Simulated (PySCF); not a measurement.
Computed IR spectrum (relative IR intensity) of a molecule C4H7FO. Geometry optimised at PBE-D3(BJ)/def2-SVP. One conformer was computed; it need not be the lowest. Level of theory: PBE-D3(BJ)/def2-SVP (PySCF). No scaling factor is applied to the harmonic values.

ν (cm⁻¹): 100 (w), 199 (vw), 311 (w), 324 (w), 411 (m), 421 (s), 537 (w), 725 (w), 743 (w), 848 (w), 879 (vw), 908 (m), 964 (w), 1005 (m), 1018 (w), 1032 (m), 1074 (vs), 1166 (w), 1258 (m), 1308 (m), 1334 (w), 1366 (vw), 1387 (s), 1456 (w), 2894 (s), 3027 (m), 3064 (w), 3069 (vw), 3171 (vw), 3687 (m) (against the strongest line: vs over 80 %, s over 45 %, m over 15 %, w over 4 %, vw less)

Problem. Pick the molecule that these values belong to.
(A) CC[C@@H](F)C=O
(B) OC[C@H]1C[C@@H]1F
(C) OCC1(F)CC1
(D) F[C@H]1CCOC1

Solution. C, OCC1(F)CC1
